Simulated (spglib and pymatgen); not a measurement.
## Sn(SbTe$_{2}$)$_{2}$: a form to analyse

A powder of Sn(SbTe₂)₂ is trigonal.

Simulated powder pattern, Mo Kα, λ = 0.71073 Å (kinematic, ideal powder, no thermal factors, no anomalous dispersion; the 18 strongest lines at most, above 1 %, up to 2θ = 45°):

```tsv
2θ (°)	I/Imax (%)
2.86	5.1
12.71	100
14.44	7.0
17.23	32
18.76	41
19.58	11
22.72	21
25.58	11
27.66	9.2
29.63	19
29.89	12
31.91	17
32.79	7.8
33.28	4.3
38.05	4.8
40.27	7.0
42.04	5.2
42.04	4.3
```

Q: What lattice and cell parameters give these lines?

A: Centring R, a = 4.361 Å, b = 4.361 Å, c = 42.665 Å, α = 90.00°, β = 90.00°, γ = 120.00°. Lines: 2.86° (0003), 12.71° (1 0 -1 7), 14.44° (1 0 -1 10), 17.23° (0 1 -1 14), 18.76° (1 1 -2 0), 19.58° (0 1 -1 17), 22.72° (0 2 -2 7), 25.58° (2 0 -2 14), 27.66° (1 1 -2 21), 29.63° (2 1 -3 7), 29.89° (1 1 -2 24), 31.91° (1 2 -3 14)+(1 0 -1 31), 32.79° (3 0 -3 0), 33.28° (1 2 -3 17), 38.05° (2 2 -4 0), 40.27° (1 3 -4 7), 42.04° (2 1 -3 31), 42.04° (3 1 -4 14)+(2 2 -4 18). The structure behind the pattern has space group R-3m, hexagonal axes (No. 166); the lines alone need not fix it.

Structure: Materials Project mp-27947, relaxed with DFT. Worked out with spglib and pymatgen to 0.01 Å.
